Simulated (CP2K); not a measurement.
The C K edge of nitrosoethylene was computed by TDDFT (CP2K XAS_TDP, aug-cc-pVDZ, TDA) at these levels: BHandHLYP, PBEh(45%) and PBEh(45%) + GW2X. The first three lines of C1 (bonded to C and 2 H) with a strength over 0.0015, energy in eV and strength:

```
run           first          second           third
  1  282.06 (0.053)  286.78 (0.007)  287.01 (0.012)
  2  286.05 (0.049)  290.49 (0.007)  291.04 (0.010)
  3  279.92 (0.050)  284.37 (0.008)  284.92 (0.010)
```

Which run is which?

Run 1: BHandHLYP (50 % exact exchange). Run 2: PBEh(45%) + GW2X (45 % exact exchange). Run 3: PBEh(45%) (45 % exact exchange). Self-interaction lifts the core level, so the uncorrected lines rise with the share of exact exchange. The GW2X run keeps the spacings of its parent: 4.44 eV between the first two lines in run 2, 4.45 eV in run 3. Its shift is +6.13 eV, since the Kohn–Sham level at this share of exchange lies that far above the quasiparticle level.

Measured cost of this study's runs, whether or not they are used above (CP2K, core-level spectrum, C2H3NO, 7 atoms, basis aug-cc-pVDZ), all on 2 threads of Arm Neoverse V2, shared host:

| level | runs | wall time |
| --- | --- | --- |
| PBEh(45%), all-electron | 2 | 14 to 50 s each |
| BHandHLYP, all-electron | 1 | 45 s |

[Banner, clock and machine lines of the logs are left out without a mark of their own.]

[Logs are printed without paths, hosts, clocks, repeated set-up lines and the standing remarks that a program may print on its own settings, such as how far it seeks lower states.]

[Hosts, paths, dates, database ids (printed as entryN), source tags and the programs' standing remarks are cut or masked in the printed files.]
